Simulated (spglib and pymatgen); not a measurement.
# PrPd3S4 structure problem

```xyz
16
Lattice="6.7509 0.0000 0.0000 0.0000 6.7509 0.0000 0.0000 0.0000 6.7509" Properties=species:S:1:pos:R:3 pbc="T T T"
Pr     3.3755     3.3755     3.3755
Pr     0.0000     0.0000     0.0000
Pd     3.3755     0.0000     5.0632
Pd     3.3755     0.0000     1.6877
Pd     5.0632     3.3755     0.0000
Pd     1.6877     3.3755     0.0000
Pd     0.0000     5.0632     3.3755
Pd     0.0000     1.6877     3.3755
S      5.0632     1.6877     5.0632
S      1.6877     5.0632     1.6877
S      1.6877     1.6877     1.6877
S      5.0632     5.0632     5.0632
S      1.6877     5.0632     5.0632
S      5.0632     1.6877     1.6877
S      5.0632     5.0632     1.6877
S      1.6877     1.6877     5.0632
```

Problem. Find the space group, the conventional cell and the occupied Wyckoff positions.

Solution. Cubic, point group m-3m, Pearson symbol cP16; the primitive cell holds 16 atoms. Sites, in one of the equivalent choices of origin:

Space group Pm-3n (No. 223); a = b = c = 6.751 Å, α = β = γ = 90.00°

```csv
atom,site,symmetry,x,y,z
Pr,2a,m-3.,0.0000,0.0000,0.0000
Pd,6d,-4m.2,0.0000,0.2500,0.5000
S,8e,.32,0.2500,0.2500,0.2500
```

Structure: Materials Project mp-1188365, relaxed with DFT. Analysis: spglib and pymatgen, 0.01 Å.
